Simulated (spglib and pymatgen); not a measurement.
**Cs2PdI6: one structure**

```
Cs2PdI6
1.0
   -4.55556     4.55556     4.61458
    4.55556    -4.55556     4.61458
    4.55556     4.55556    -4.61458
Cs Pd I
2 1 6
Direct
  0.75000   0.25000   0.50000
  0.25000   0.75000   0.50000
  0.00000   0.00000   0.00000
  0.79431   0.20569   0.00000
  0.20569   0.79431   0.00000
  0.20569   0.20569   0.41138
  0.79431   0.79431   0.58862
  0.34479   0.34479   0.00000
  0.65521   0.65521   0.00000
```

Question: Give the reciprocal lattice vectors (with 2π) and the volume of the Brillouin zone.

Answer: rows in 1/Å:
```
0.0000  0.6896  0.6808
0.6896  0.0000  0.6808
0.6896  0.6896  0.0000
```

Zone volume 0.6475 Å⁻³.

Question: Reduce the Γ-centred 8×8×8 Monkhorst–Pack mesh by symmetry and time reversal: how many points are left?

Answer: 59 of 512.

Structure: Materials Project mp-29806, relaxed with DFT. By spglib and pymatgen, symprec 0.01 Å.
